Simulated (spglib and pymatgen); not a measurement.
## EuAl₄ structure problem

```cif
data_Al8Eu2
_chemical_formula_sum 'Eu2 Al8'
_space_group_name_H-M_alt 'I4/mmm'
_space_group_IT_number 139
_space_group_name_Hall '-I 4 2'
_cell_length_a 4.33587
_cell_length_b 4.33587
_cell_length_c 11.19192
_cell_angle_alpha 90.000
_cell_angle_beta 90.000
_cell_angle_gamma 90.000
loop_
_atom_site_label
_atom_site_type_symbol
_atom_site_symmetry_multiplicity
_atom_site_Wyckoff_symbol
_atom_site_fract_x
_atom_site_fract_y
_atom_site_fract_z
_atom_site_occupancy
Eu1 Eu 2 a 0.00000 0.00000 0.00000 1
Al1 Al 4 d 0.00000 0.50000 0.25000 1
Al2 Al 4 e 0.00000 0.00000 0.38578 1
```

Problem. Compute the powder pattern for Cu Kα1 radiation (λ = 1.54056 Å).

Solution. Simulated powder pattern, Cu Kα1, λ = 1.54056 Å (kinematic, ideal powder, no thermal factors, no anomalous dispersion; the 30 strongest lines at most, above 1 %, up to 2θ = 90°):

```
2θ (°)  I/Imax (%)    hkl
------  ----------  -----
15.82           33  (002)
21.97           74  (101)
29.10           36  (110)
31.61           83  (103)
31.96           14  (004)
33.29          100  (112)
41.62           40  (200)
44.80           11  (202)
45.57           37  (105)
47.55           20  (211)
53.19           38  (213)
53.42           14  (204)
57.81           15  (116)
60.33           13  (220)
61.79          6.8  (107)
62.80          4.0  (222)
63.41           27  (215)
65.01          4.0  (301)
66.82          4.5  (008)
68.36          6.3  (310)
69.72          8.4  (303)
69.91          6.0  (224)
70.68           22  (312)
74.49          4.4  (118)
77.28          7.1  (217)
78.75          7.2  (305)
80.21          4.5  (321)
81.88           10  (208)
84.60           10  (323)
88.41          9.5  (316)
```

Structure: Materials Project mp-582799, relaxed with DFT. Worked out with spglib and pymatgen to 0.01 Å.
